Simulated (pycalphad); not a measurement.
CALPHAD calculation (pycalphad, COST 507 light-alloy database (1999)), 1 atm. No gas phase is included, though pure Mg would boil below 1377 °C. The database dates from 1999; later assessments differ in places, in temperatures and in the compounds included. Diffusion is slow at the low end, where real alloys seldom reach equilibrium.

Molar enthalpy of Mg-2Mn (at.%) in equilibrium (SER reference):

```tsv
T (°C)	H (kJ/mol)	phases
1377	51.91	liquid
1302	49.31	liquid
1227	46.72	liquid
1152	44.13	liquid
1077	41.54	liquid
1002	38.95	liquid
927	36.36	liquid
877	34.64	liquid
852	33.78	liquid
777	31.07	liquid + β-Mn
702	28.31	liquid + α-Mn
627	17.36	hcp + α-Mn
602	16.53	hcp + α-Mn
552	14.89	hcp + α-Mn
477	12.52	hcp + α-Mn
402	10.26	hcp + α-Mn
327	8.08	hcp + α-Mn
252	5.97	hcp + α-Mn
177	3.93	hcp + α-Mn
102	1.95	hcp + α-Mn
```

Cooling from 852 °C to 627 °C, across the freezing range, releases 16.4 kJ/mol, or 659 J/g. The slope is 34 J/(mol K) in the liquid and 34 J/(mol K) just below the solidus, where it includes any heat of precipitation. Liquidus 828 °C, solidus 651 °C. Changes were sought between steps of 25 K, so a narrower field can be missed.
